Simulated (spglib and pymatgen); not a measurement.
## Yb(Al2Mo)2 structure problem

A powder of Yb(Al₂Mo)₂ is tetragonal.

Simulated powder pattern, Cu Kα, λ = 1.54184 Å (kinematic, ideal powder, no thermal factors, no anomalous dispersion; the 18 strongest lines at most, above 1 %, up to 2θ = 90°):

| 2θ (°) | I/Imax (%) |
|---|---|
| 21.19 | 56 |
| 26.33 | 76 |
| 34.04 | 79 |
| 37.58 | 70 |
| 38.60 | 100 |
| 43.53 | 35 |
| 54.19 | 19 |
| 54.97 | 56 |
| 58.84 | 12 |
| 60.31 | 16 |
| 61.22 | 22 |
| 66.94 | 9.7 |
| 68.50 | 25 |
| 71.94 | 9.0 |
| 76.72 | 7.6 |
| 78.09 | 12 |
| 80.84 | 26 |
| 82.77 | 14 |

**Question.** Index the lines and give the lattice centring and cell parameters.

**Answer.** Centring I, a = b = 6.7703 Å, c = 5.3413 Å, α = β = γ = 90.00°. Lines: 21.19° (101), 26.33° (200), 34.04° (211), 37.58° (220), 38.60° (112), 43.53° (301), 54.19° (400), 54.97° (312), 58.84° (411), 60.31° (213), 61.22° (420), 66.94° (303), 68.50° (332), 71.94° (431)+(501), 76.72° (204), 78.09° (521), 80.84° (512), 82.77° (224). The structure behind the pattern has space group I4/mmm (No. 139); the lines alone need not fix it.

Structure: Materials Project mp-4410, relaxed with DFT. (spglib and pymatgen; tolerance 0.01 Å.)
